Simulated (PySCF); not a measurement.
Gas-phase reaction: 2 K + 2 H + O2 → 2 KOH

Computed with PySCF and rigid-rotor harmonic-oscillator thermochemistry at 1 bar. 'Table' is the NASA 1993 thermochemical table (part measured, part estimated). After a fit of one offset per element over all species, the range-separated, M06-2X, PBE0/def2-QZVP and CCSD(T)/def2-TZVPP enthalpies, where run, lie to one side of the table for KOH (+19 kJ/mol): a fault of the table's entry, another state or a shared error of the levels is possible; this was not checked at source. † marks an energy on the PBE0/def2-TZVP geometry and frequencies; other levels use their own. MP2 freezes the core. Open shells (unrestricted): K (multiplicity 2), H (multiplicity 2), O2 (multiplicity 3); the rest are closed-shell singlets. For K the outer core is correlated in a valence basis, which is rough. For this reaction the table lies outside the span of B3LYP, CCSD(T), M06-2X, MP2, PBE0, r2SCAN, ωB97M-V, ωB97X-V in their largest bases here; which side is off was not settled. MP2 isn't extrapolated to the basis-set limit; its ΔH°(298 K) is -859.3 kJ in def2-SVP and -993.8 kJ in def2-TZVPP. The harmonic model lacks anharmonicity and excited electronic states, which grow with temperature; levels with a mode under 35 cm⁻¹ are left out. The table's entry may be an old estimate for KOH (not checked at source).

log10 K (1 bar standard state):

```json
[
 {"T (K)": "500", "table": "97.9", "BLYP/def2-TZVP†": "84.9", "MP2/def2-SVP†": "74.8", "PBE/def2-SVP": "75.0", "PBE/def2-TZVP†": "83.0", "PBE0/def2-SVP†": "76.4"},
 {"T (K)": "1000", "table": "41.3", "BLYP/def2-TZVP†": "34.8", "MP2/def2-SVP†": "29.7", "PBE/def2-SVP": "29.8", "PBE/def2-TZVP†": "33.8", "PBE0/def2-SVP†": "30.5"},
 {"T (K)": "1200", "table": "31.8", "BLYP/def2-TZVP†": "26.4", "MP2/def2-SVP†": "22.2", "PBE/def2-SVP": "22.2", "PBE/def2-TZVP†": "25.6", "PBE0/def2-SVP†": "22.8"},
 {"T (K)": "1400", "table": "25.1", "BLYP/def2-TZVP†": "20.4", "MP2/def2-SVP†": "16.8", "PBE/def2-SVP": "16.8", "PBE/def2-TZVP†": "19.7", "PBE0/def2-SVP†": "17.3"},
 {"T (K)": "1800", "table": "16.0", "BLYP/def2-TZVP†": "12.3", "MP2/def2-SVP†": "9.5", "PBE/def2-SVP": "9.6", "PBE/def2-TZVP†": "11.8", "PBE0/def2-SVP†": "10.0"}
]
```
Ten kJ in ΔG° is worth 1.04 decades in K at 500 K and 0.29 at 1800 K.
